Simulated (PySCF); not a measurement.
Gas-phase reaction: 3 NH₂ + 6 H + Si₂N → 2 SiH₂(NH₂)₂

Computed with PySCF and rigid-rotor harmonic-oscillator thermochemistry at 1 bar. † marks an energy on the PBE0/def2-TZVP geometry and frequencies; other levels use their own. Open shells (unrestricted): NH₂ (multiplicity 2), H (multiplicity 2), Si₂N (multiplicity 2, electronic degeneracy 4); the rest are closed-shell singlets. Spin-orbit splitting is ignored; it lowers the true energy and changes the entropy of Si₂N. B3LYP is the form with VWN-RPA correlation. No R ln 2 is added for the mirror-image form of SiH₂(NH₂)₂. SiH₂(NH₂)₂: computed as isolated molecules; such fragments, hydroxides, amides, oligomers or adducts are transient or little studied in the gas. The harmonic model lacks anharmonicity and excited electronic states, which grow with temperature; levels with a mode under 35 cm⁻¹ are left out. Internal rotation in SiH₂(NH₂)₂ is treated as a harmonic vibration of one conformer, which makes the entropy rough.

ΔH° and ΔS° at 298 K: B3LYP/def2-TZVP† -2481 kJ, -952 J/K; BLYP/def2-TZVP† -2401 kJ, -952 J/K; M06-2X/def2-TZVP† -2550 kJ, -952 J/K; PBE/def2-SVP -2442 kJ, -954 J/K; PBE/def2-TZVP† -2449 kJ, -952 J/K.

Q: With the heat capacities included, give log10 K (1 bar) at 600, 800, 1400, 1600, 2000 K from B3LYP/def2-TZVP†, BLYP/def2-TZVP†, M06-2X/def2-TZVP†, PBE/def2-SVP, PBE/def2-TZVP†.

A: 
| T (K) | B3LYP/def2-TZVP† | BLYP/def2-TZVP† | M06-2X/def2-TZVP† | PBE/def2-SVP | PBE/def2-TZVP† |
|---|---|---|---|---|---|
| 600 | 165.5 | 158.5 | 171.5 | 162.1 | 162.7 |
| 800 | 111.0 | 105.8 | 115.6 | 108.5 | 109.0 |
| 1400 | 41.0 | 38.0 | 43.6 | 39.6 | 39.8 |
| 1600 | 29.3 | 26.7 | 31.6 | 28.1 | 28.3 |
| 2000 | 13.1 | 11.0 | 14.9 | 12.1 | 12.3 |
